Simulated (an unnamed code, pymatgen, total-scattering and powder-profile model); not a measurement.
# Polymorphs of K₂HN by powder diffraction

Simulated with pymatgen: kinematic powder X-ray diffraction, neutral independent atoms without anomalous dispersion, Lorentz-polarisation factor of an unpolarised beam without monochromator; isotropic B of 1.09 Å² (K), 1.1 Å² (N) and 1.5 Å² (H).

Reference patterns for Co Kα (mean) X-rays, λ = 1.79026 Å (the strongest 22 lines at most, each phase's strongest in the range = 100):

A. K2HN: Imm2, a = 4.747 Å, b = 6.934 Å, c = 4.894 Å, 8 atoms in the cell, 1.92 g/cm³.

d 3.998 Å (10, 011), d 3.917 Å (3.7, 110), d 3.467 Å (36, 020), d 3.407 Å (75, 101), d 2.447 Å (23, 002), d 2.430 Å (100, 121), d 2.374 Å (24, 200), d 2.078 Å (2.3, 130), d 2.041 Å (1.8, 211), d 1.999 Å (15, 022), d 1.959 Å (12, 220)

B. K2HN: R3m, a = 4.844 Å, c = 11.953 Å, 12 atoms in the cell, 1.91 g/cm³.

d 3.984 Å (5.8, 003), d 3.958 Å (6.0, 101), d 3.434 Å (100, 012), d 2.434 Å (61, 104), d 2.422 Å (69, 110), d 2.070 Å (3.6, 113), d 1.992 Å (7.2, 006), d 1.979 Å (17, 202)

All phases are invented structures, not known compounds.

Simulated profile: kinematic lines, pseudo-Voigt shape with a Gaussian part from the instrument and a Lorentzian part 0.9λ/(D cos θ) + 4ε tan θ from the sample; no absorption or asymmetry.

The scan: Cu Kα1+Kα2 X-rays, λ = 1.5406 Å (Kα1); 5° to 50° in steps of 0.01°; instrument width H² = U tan²θ + V tan θ + W with U = 0.0275, V = -0.0015, W = 0.00406 deg²; strongest peak 10000 counts, Poisson noise, background 1 % of it at low angle. Picked peaks:

```tsv
2θ (°)	height
22.228	12.0
22.703	4.9
25.684	45.4
26.144	88.3
36.972	100.0
37.885	24.1
43.567	2.5
44.398	1.7
45.330	12.9
46.340	10.0
```

Each line has a Kα2 partner, which isn't picked apart here.

**Question.** Which of the listed phases is the sample?

A (K2HN, Imm2): its lines 020 (d = 3.467 Å) at 25.68°, 200 (d = 2.374 Å) at 37.88° and 220 (d = 1.959 Å) at 46.34° stand free of the others.

The sample is form A alone (crystallites of 200 nm and microstrain 0.001).

Measured cost of this study's runs, whether or not they are used above (K2HN), all on 4 threads of Arm Neoverse V2, shared host:

| program | run | level | atoms | k-mesh | cutoff | runs | wall time |
| --- | --- | --- | --- | --- | --- | --- | --- |
| pymatgen | X-ray powder pattern | – | – | – | – | 2 | 1.1 s each |
| unnamed code | cell relaxation | PBEsol | 4 | 8×8×8 | 420 eV | 1 | 28 s |
| unnamed code | cell relaxation | PBEsol | 4 | 7×7×7 | 420 eV | 1 | 14 s |

[Logs are printed without paths, hosts, clocks, repeated set-up lines and the standing remarks that a program may print on its own settings, such as how far it seeks lower states.]

[A formula made up here can match a known compound.]
